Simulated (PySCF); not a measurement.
Gas-phase reaction: 3 CH3SiH2 + C3H7 (n-propyl) = 2 ethylsilane + (CH3)2Si

Energies from PySCF, thermal terms from the rigid-rotor harmonic-oscillator model, ideal gas at 1 bar. † marks an energy on the PBE0/def2-TZVP geometry and frequencies; other levels use their own. MP2 freezes the core. 6-31G* has spherical d functions here. Open shells (unrestricted): CH3SiH2 (multiplicity 2), C3H7 (n-propyl) (multiplicity 2); the rest are closed-shell singlets. B3LYP is the form with VWN-RPA correlation. CH3SiH2, (CH3)2Si: computed as isolated molecules; such fragments, hydroxides, amides, oligomers or adducts are transient or little studied in the gas. MP2 isn't extrapolated to the basis-set limit.

```csv
level,"ΔH°(298 K), kJ"
B3LYP/def2-TZVP†,___
HF/6-31G*,___
HF/def2-TZVP†,-264
MP2/def2-SVP†,___
MP2/def2-TZVPP†,-448
PBE0/def2-QZVP†,-401
PBE0/def2-SVP†,___
LDA/def2-TZVP†,-485
```

Question: Some entries are withheld; supply them.

Answer: 
- B3LYP/def2-TZVP†, ΔH°(298 K), kJ: -410
- HF/6-31G*, ΔH°(298 K), kJ: -275
- MP2/def2-SVP†, ΔH°(298 K), kJ: -424
- PBE0/def2-SVP†, ΔH°(298 K), kJ: -405
